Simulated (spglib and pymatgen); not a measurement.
**SmMnSi: a form to analyse**

Input:

```yaml
crystal:
  lattice:
    - [3.97197, 0.00000, 0.00000]
    - [0.00000, 3.97197, 0.00000]
    - [0.00000, 0.00000, 7.33290]
  atoms:
    - { symbol: Sm, position: [0.00000, 0.50000, 0.32730] }
    - { symbol: Sm, position: [0.50000, 0.00000, 0.67270] }
    - { symbol: Mn, position: [0.00000, 0.00000, 0.00000] }
    - { symbol: Mn, position: [0.50000, 0.50000, 0.00000] }
    - { symbol: Si, position: [0.00000, 0.50000, 0.80864] }
    - { symbol: Si, position: [0.50000, 0.00000, 0.19136] }
```

**Question.** Find the space group, the conventional cell and the occupied Wyckoff positions.

**Answer.** Tetragonal, point group 4/mmm, Pearson symbol tP6; the primitive cell holds 6 atoms. Sites, in one of the equivalent choices of origin:

Space group P4/nmm, origin choice 1 (No. 129); a = b = 3.9720 Å, c = 7.3329 Å, α = β = γ = 90.00°

```tsv
atom	site	symmetry	x	y	z
Sm	2c	4mm	0.0000	0.5000	0.3273
Mn	2a	-4m2	0.0000	0.0000	0.0000
Si	2c	4mm	0.5000	0.0000	0.1914
```

Structure: Materials Project mp-1019102, relaxed with DFT. Analysis: spglib and pymatgen, 0.01 Å.
